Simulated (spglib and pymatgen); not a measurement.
Ce$_{2}$C(NO)$_{2}$ in P-3m1

Space group P-3m1 (No. 164); a = b = 3.917 Å, c = 8.361 Å, α = β = 90.00°, γ = 120.00°

```tsv
atom	site	symmetry	x	y	z
Ce	2d	3m.	0.3333	0.6667	0.3220
C	1a	-3m.	0.0000	0.0000	0.0000
N	2c	3m.	0.0000	0.0000	0.1480
O	2d	3m.	0.6667	0.3333	0.3952
```

Problem. List all atoms of the conventional cell.

Solution. 7 atoms, in fractional coordinates:

| atom | x | y | z |
|---|---|---|---|
| Ce | 0.3333 | 0.6667 | 0.3220 |
| Ce | 0.6667 | 0.3333 | 0.6780 |
| C | 0.0000 | 0.0000 | 0.0000 |
| N | 0.0000 | 0.0000 | 0.1480 |
| N | 0.0000 | 0.0000 | 0.8520 |
| O | 0.3333 | 0.6667 | 0.6048 |
| O | 0.6667 | 0.3333 | 0.3952 |

Structure: Materials Project mp-1025352, relaxed with DFT. Analysis: spglib and pymatgen, 0.01 Å.
